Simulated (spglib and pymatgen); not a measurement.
```cif
data_As2Cu4
_chemical_formula_sum 'Cu4 As2'
_space_group_name_H-M_alt 'P4/nmm :1'
_space_group_IT_number 129
_space_group_name_Hall 'P 4ab 2ab -1ab'
_cell_length_a 3.77357
_cell_length_b 3.77357
_cell_length_c 5.87938
_cell_angle_alpha 90.000
_cell_angle_beta 90.000
_cell_angle_gamma 90.000
loop_
_space_group_symop_operation_xyz
  'x, y, z'
  '-y+1/2, x+1/2, z'
  '-x, -y, z'
  'y+1/2, -x+1/2, z'
  'x+1/2, -y+1/2, -z'
  '-y, -x, -z'
  '-x+1/2, y+1/2, -z'
  'y, x, -z'
  '-x+1/2, -y+1/2, -z'
  'y, -x, -z'
  'x+1/2, y+1/2, -z'
  '-y, x, -z'
  '-x, y, z'
  'y+1/2, x+1/2, z'
  'x, -y, z'
  '-y+1/2, -x+1/2, z'
loop_
_atom_site_label
_atom_site_type_symbol
_atom_site_symmetry_multiplicity
_atom_site_Wyckoff_symbol
_atom_site_fract_x
_atom_site_fract_y
_atom_site_fract_z
_atom_site_occupancy
Cu1 Cu 2 a 0.00000 0.00000 0.00000 1
Cu2 Cu 2 c 0.50000 0.00000 0.29996 1
As1 As 2 c 0.00000 0.50000 0.28699 1
```

### Question
Which lines does a powder of this crystal give with Cu Kα1 radiation (λ = 1.54056 Å)?

### Answer
Simulated powder pattern, Cu Kα1, λ = 1.54056 Å (kinematic, ideal powder, no thermal factors, no anomalous dispersion; the 30 strongest lines at most, above 1 %, up to 2θ = 90°):

| 2θ (°) | I/Imax (%) | hkl |
|---|---|---|
| 15.06 | 10 | (001) |
| 30.38 | 6.6 | (002) |
| 33.56 | 19 | (110) |
| 36.97 | 59 | (111) |
| 45.89 | 100 | (112) |
| 46.29 | 20 | (003) |
| 48.19 | 53 | (200) |
| 50.78 | 1.7 | (201) |
| 58.04 | 4.2 | (202) |
| 58.37 | 1.8 | (113) |
| 63.21 | 4.5 | (004) |
| 69.04 | 22 | (203) |
| 70.53 | 16 | (220) |
| 78.70 | 1.7 | (222) |
| 80.41 | 3.0 | (310) |
| 82.40 | 9.9 | (311) |
| 83.26 | 7.9 | (204) |
| 88.32 | 28 | (312) |
| 88.60 | 11 | (223) |

Structure: Materials Project mp-7474, relaxed with DFT. Worked out with spglib and pymatgen to 0.01 Å.
